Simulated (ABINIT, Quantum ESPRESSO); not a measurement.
A Quantum ESPRESSO input for a self-consistent single point of NaLi3 (P1, 8 atoms in the cell) (DFT, PBEsol, plane waves, GBRV 1.5 ultrasoft (PBESOL) pseudopotentials):

```fortran
&CONTROL
  calculation = 'scf',
  prefix = 'pwscf',
  outdir = './work',
  pseudo_dir = './',
  tprnfor = .true.,
  tstress = .true.,
/
&SYSTEM
  ibrav = 0,
  nat = 8,
  ntyp = 2,
  ecutwfc = 40,
  ecutrho = 200,
  occupations = 'smearing',
  smearing = 'fd',
  degauss = 0.0073499,
/
&ELECTRONS
  conv_thr = 1.0d-9,
/
ATOMIC_SPECIES
Na    22.9898  na_pbesol_v1.5.uspp.F.UPF
Li     6.9400  li_pbesol_v1.4.uspp.F.UPF
ATOMIC_POSITIONS {crystal}
Na    0.335780000    0.675954000    0.742452000
Na    0.677043000    0.334109000    0.249233000
Li    0.156187000    0.323006000    0.244373000
Li    0.845287000    0.679749000    0.761056000
Li    0.835501000    0.155368000    0.748064000
Li    0.157195000    0.837668000    0.249251000
Li    0.682109000    0.840289000    0.245540000
Li    0.310898000    0.153858000    0.760032000
K_POINTS {automatic}
4 4 5  0 0 0
CELL_PARAMETERS {angstrom}
   6.414267000     0.000000000     0.000000000
  -3.207133000     5.554917000     0.000000000
   0.000000000     0.000000000     5.286091000
```

Question: Write the same calculation as an input for ABINIT.

Answer: One input that does it (others would too):

```
# NaLi3, PseudoDojo nc-sr-04 PBEsol standard
pp_dirpath "./"
pseudos "Na.upf, Li.upf"
acell 3*1.0
rprim
        12.1212079202    0.0000000000    0.0000000000
        -6.0606030152   10.4972717750    0.0000000000
         0.0000000000    0.0000000000    9.9892642598
natom 8
ntypat 2
znucl 11 3
typat 1 1 2 2 2 2 2 2
xcart
        -0.0266296551    7.0956728454    7.4165492283
         6.1816769611    3.5072329755    2.4896542993
        -0.0644360361    3.3906817670    2.4411064750
         6.1262106403    7.1355099918    7.6023895005
         9.1856575693    1.6309401211    7.4726089793
        -3.1713799276    8.7932286532    2.4898341060
         3.1753269662    8.8207420026    2.4527639464
         2.8359870413    1.6150892408    7.5921604939
ecut 1197 eV
ixc -116133
occopt 3
tsmear 0.00367493
nband 24
kptopt 1
ngkpt 4 4 5
nshiftk 1
shiftk 0 0 0
nstep 80
toldfe 1.0e-09
prtwf 0
prtden 0
prtvol 1
enunit 2
```

Basis, cutoffs, solver keys and any potentials are the target program's own. This input uses DFT, PBEsol, plane waves, norm-conserving pseudopotentials (PseudoDojo nc-sr-04 PBEsol standard).

The starting cell comes from a database of computed structures (which also holds hypothetical and non-ambient phases and stackings), without a prior relaxation at this level. Its atoms were displaced at random from the sites of space group no. 194. For this run, on top of that: lattice scaled by 0.98.
